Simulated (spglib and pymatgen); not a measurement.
# Cs₂NaScF₆: a form to analyse

A powder of Cs$_{2}$NaScF$_{6}$ is cubic.

Simulated powder pattern, Fe Kα, λ = 1.93735 Å (kinematic, ideal powder, no thermal factors, no anomalous dispersion; the 18 strongest lines at most, above 1 %, up to 2θ = 90°):

```tsv
2θ (°)	I/Imax (%)
21.51	4.1
24.88	30
35.48	100
43.82	41
51.04	41
57.60	15
63.70	37
68.07	1.0
75.08	25
80.53	8.4
85.88	19
```

**Question.** What lattice and cell parameters give these lines?

**Answer.** With 1/d² = (h² + k² + l²)/a², the values of sin²θ stand in the ratios 3 : 4 : 8 : 12 : 16 : 20 : 24 : 27 : 32 : 36 : 40. Centring F, a = b = c = 8.993 Å, α = β = γ = 90.00°. Lines: 21.51° (111), 24.88° (200), 35.48° (220), 43.82° (222), 51.04° (400), 57.60° (420), 63.70° (422), 68.07° (511)+(333), 75.08° (440), 80.53° (442)+(600), 85.88° (620). The structure behind the pattern has space group Fm-3m (No. 225); the lines alone need not fix it.

Coordinates from mp-6204 of the Materials Project (computed, not measured). Worked out with spglib and pymatgen to 0.01 Å.
